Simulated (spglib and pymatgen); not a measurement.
# Cs$_{2}$SbF$_{5}$ in Cmcm

Space group Cmcm (No. 63); a = 6.6356 Å, b = 14.2000 Å, c = 7.1601 Å, α = β = γ = 90.00°

| atom | site | symmetry | x | y | z |
|---|---|---|---|---|---|
| Cs | 4c | m2m | 0.0000 | 0.2395 | 0.7500 |
| Cs | 4c | m2m | 0.0000 | 0.4416 | 0.2500 |
| Sb | 4c | m2m | 0.0000 | 0.0881 | 0.2500 |
| F | 16h | 1 | 0.2226 | 0.1151 | 0.0515 |
| F | 4c | m2m | 0.0000 | 0.2268 | 0.2500 |

All Cs atoms are moved by 0.15 Å along [001], the rest is kept.

### Question
Give the symmetry of the changed crystal and its independent sites.

### Answer
Orthorhombic, point group mm2 (order 4, from 8), Pearson symbol oS32. Geometry alone; nothing is said of energy. Sites in one of the equivalent settings:

Space group Cmc2₁ (No. 36); a = 6.6356 Å, b = 14.2000 Å, c = 7.1601 Å, α = β = γ = 90.00°

| atom | site | symmetry | x | y | z |
|---|---|---|---|---|---|
| Cs | 4a | m.. | 0.0000 | 0.2395 | 0.7709 |
| Cs | 4a | m.. | 0.0000 | 0.4416 | 0.2709 |
| Sb | 4a | m.. | 0.0000 | 0.0881 | 0.2500 |
| F | 8b | 1 | 0.2226 | 0.1151 | 0.0515 |
| F | 8b | 1 | 0.2226 | 0.1151 | 0.4485 |
| F | 4a | m.. | 0.0000 | 0.2268 | 0.2500 |

Structure: Materials Project mp-1214796, relaxed with DFT. Worked out with spglib and pymatgen to 0.01 Å.
